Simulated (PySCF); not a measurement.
Gas-phase reaction: C3H5 (allyl) + 3 SiH3 = CH3SiH3 + 2 H2CSiH2

Energies from PySCF, thermal terms from the rigid-rotor harmonic-oscillator model, ideal gas at 1 bar. † marks an energy on the PBE0/def2-TZVP geometry and frequencies. MP2 and CCSD(T) freeze the core. Open shells (unrestricted): C3H5 (allyl) (multiplicity 2), SiH3 (multiplicity 2); the rest are closed-shell singlets. H2CSiH2: computed as isolated molecules; such fragments, hydroxides, amides, oligomers or adducts are transient or little studied in the gas. MP2 isn't extrapolated to the basis-set limit. CCSD(T) isn't extrapolated to the basis-set limit. Warning, spin contamination: C3H5 (allyl) (CCSD(T)/def2-TZVPP†, MP2/def2-SVP†).

ωB97M-V/def2-TZVP† gives ΔH°(298 K) = -404 kJ.

Q: What do PBE0/def2-QZVP†, MP2/def2-SVP†, CCSD(T)/def2-TZVPP† give?

A: PBE0/def2-QZVP†: -350 kJ; MP2/def2-SVP†: -372 kJ; CCSD(T)/def2-TZVPP†: -387 kJ. For scale, ΔH°(298 K) is -404 kJ at this level, -382 kJ at ωB97X-V/def2-TZVP†, and runs from -440 to -130 kJ over the 20 levels computed.
